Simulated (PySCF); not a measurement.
BHN, SMILES [B]=N (connectivity only; charge and spin as stated), charge +1, multiplicity 1.

Geometry optimised at ωB97X-D3(BJ)/def2-TZVPD. The multiplicity is an assumed one; other spin states were not compared. The isomer is the one that the SMILES or the coordinates give; other isomers of the formula were not compared.

Computed with ωB97X/def2-TZVPD (PySCF).

Isolated molecule, no solvent.

```
Quantity                                                           Value
------------------------------------------------  ----------------------
total energy                                           -79.68908 hartree
point group                                                          C∞v
highest occupied level                                         -19.75 eV
lowest empty level                                             -11.35 eV
orbital gap                                                      8.40 eV
dipole moment about the centre of nuclear charge                  3.58 D
mean static polarisability                          19.5 bohr³ (2.90 Å³)
polarisability, principal values                  19.2, 19.7, 19.7 bohr³
```
